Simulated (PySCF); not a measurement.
Gas-phase reaction: 6 H + 3 CH₂CF₂ = 2 C₂H₅F + CH₂FCF₃

Energies from PySCF (xtb for GFN2), thermal terms from the rigid-rotor harmonic-oscillator model, ideal gas at 1 bar. † marks an energy on the PBE0/def2-TZVP geometry and frequencies; other levels use their own. MP2 freezes the core. Open shells (unrestricted): H (multiplicity 2); the rest are closed-shell singlets. GFN2 has no spin-polarisation term. MP2 isn't extrapolated to the basis-set limit.

```json
[
 {"level": "BLYP/def2-TZVP†", "ΔH°(298 K), kJ": "-1613"},
 {"level": "GFN2-xTB", "ΔH°(298 K), kJ": "-1933"},
 {"level": "HF/def2-TZVP†", "ΔH°(298 K), kJ": "-1403"},
 {"level": "M06-2X/def2-TZVP†", "ΔH°(298 K), kJ": "___"},
 {"level": "MP2/def2-SVP†", "ΔH°(298 K), kJ": "___"},
 {"level": "PBE0/def2-QZVP†", "ΔH°(298 K), kJ": "-1663"},
 {"level": "LDA/def2-TZVP†", "ΔH°(298 K), kJ": "___"},
 {"level": "ωB97M-V/def2-TZVP†", "ΔH°(298 K), kJ": "___"}
]
```

What belongs in the gaps?


- M06-2X/def2-TZVP†, ΔH°(298 K), kJ: -1682
- MP2/def2-SVP†, ΔH°(298 K), kJ: -1592
- LDA/def2-TZVP†, ΔH°(298 K), kJ: -1791
- ωB97M-V/def2-TZVP†, ΔH°(298 K), kJ: -1692
